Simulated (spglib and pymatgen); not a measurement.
Cu2Ag(SeO5)2 structure problem

```cif
data_Ag2Cu4O20Se4
_chemical_formula_sum 'Cu4 Ag2 Se4 O20'
_space_group_name_H-M_alt 'C2/m'
_space_group_IT_number 12
_space_group_name_Hall '-C 2y'
_cell_length_a 9.34274
_cell_length_b 6.16124
_cell_length_c 8.20257
_cell_angle_alpha 90.000
_cell_angle_beta 120.790
_cell_angle_gamma 90.000
loop_
_atom_site_label
_atom_site_type_symbol
_atom_site_symmetry_multiplicity
_atom_site_Wyckoff_symbol
_atom_site_fract_x
_atom_site_fract_y
_atom_site_fract_z
_atom_site_occupancy
Cu1 Cu 4 e 0.25000 0.25000 0.00000 1
Ag1 Ag 2 d 0.00000 0.50000 0.50000 1
Se1 Se 4 i 0.08240 0.00000 0.29346 1
O1 O 4 i 0.17855 0.00000 0.16927 1
O2 O 4 i 0.21670 0.00000 0.52285 1
O3 O 8 j 0.45810 0.27100 0.24009 1
O4 O 4 i 0.17808 0.50000 0.04910 1
```

Q: List the strongest reflections for Cu Kα radiation (λ = 1.54184 Å).

A: Simulated powder pattern, Cu Kα, λ = 1.54184 Å (kinematic, ideal powder, no thermal factors, no anomalous dispersion; the 30 strongest lines at most, above 1 %, up to 2θ = 90°):

```tsv
2θ (°)	I/Imax (%)	hkl
18.59	65	(-1 1 1)
19.04	28	(-2 0 1)
23.58	44	(-2 0 2)
26.17	100	(-1 1 2)
28.98	15	(020)
30.77	67	(201)
31.70	64	(021)
32.52	64	(-3 1 1)
32.88	16	(-2 0 3)
33.28	25	(-3 1 2)
34.91	23	(-2 2 1)
35.76	30	(112)
36.62	8.1	(310)
36.78	22	(220)
37.70	15	(-2 2 2)
42.78	12	(221)
47.92	18	(113)
48.24	18	(-4 0 4)
49.68	13	(-1 3 2)
51.52	43	(-4 2 3)
51.75	10	(222)
51.91	15	(004)
53.65	16	(-3 3 1)
53.84	20	(-2 2 4)
60.07	17	(040)
62.00	18	(421)
64.10	8.8	(402)
68.11	14	(-6 2 2)
69.01	12	(241)
73.96	11	(025)
```

Coordinates from mp-1104157 of the Materials Project (computed, not measured). (spglib and pymatgen; tolerance 0.01 Å.)
